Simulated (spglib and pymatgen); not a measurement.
Film: La2InGe2, P4/mbm (No. 127), a = b = 7.7372 Å, c = 4.4286 Å, α = β = γ = 90.00°.

Substrate: InP, F-43m (No. 216), a = b = c = 5.9039 Å, α = β = γ = 90.00°; face (111).

Problem. Find a small coincidence cell for low-index faces of La2InGe2 on InP (111), and its misfit.

Solution. One answer among several that fit: lattice matching after Zur and McGill, cells up to 250 Å², about 3 % in length and 1 % in angle, strain as put on the film; geometry alone, chemistry at the interface ignored.

```csv
film face,film meshes,substrate meshes,area (Å²),side 1 (Å),side 2 (Å),angle (°),strain 1 (%),strain 2 (%)
(001),none,–,–,–,–,–,–,–
(100),6,13,196.2,15.05,15.05,60.0,-2.1,-2.1
(110),5,16,241.5,14.46,16.70,90.0,+2.7,-3.0
(101),none,–,–,–,–,–,–,–
```

InP: Structure: Materials Project mp-20351, relaxed with DFT.

Coordinates from mp-21288 of the Materials Project (computed, not measured). By spglib and pymatgen, symprec 0.01 Å.
